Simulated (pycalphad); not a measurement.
Computed with pycalphad from the COST 507 light-alloy database (1999), at 1 atm. These are 1990s assessments: newer ones move some temperatures and phases. Diffusion is slow at the low end, where real alloys seldom reach equilibrium.

**Question.** How does the equilibrium phase assembly of Cu-17.79Al (at.%) change on cooling from 1227 °C to 227 °C?

**Answer.** 
```csv
T (°C),phases above,phases below
1038.9,LIQUID,FCC_A1 + LIQUID
1036.1,FCC_A1 + LIQUID,BCC_A2 + FCC_A1
845.5,BCC_A2 + FCC_A1,FCC_A1
325.5,FCC_A1,FCC_A1 + GAMMA_D83
```
Changes were sought between steps of 25 K, so a narrower field can be missed.

Database names, with the compositions (at.%) that they take in these runs: GAMMA_D83: Cu 69 Al 31. FCC_A1 is fcc; BCC_A2 is bcc.
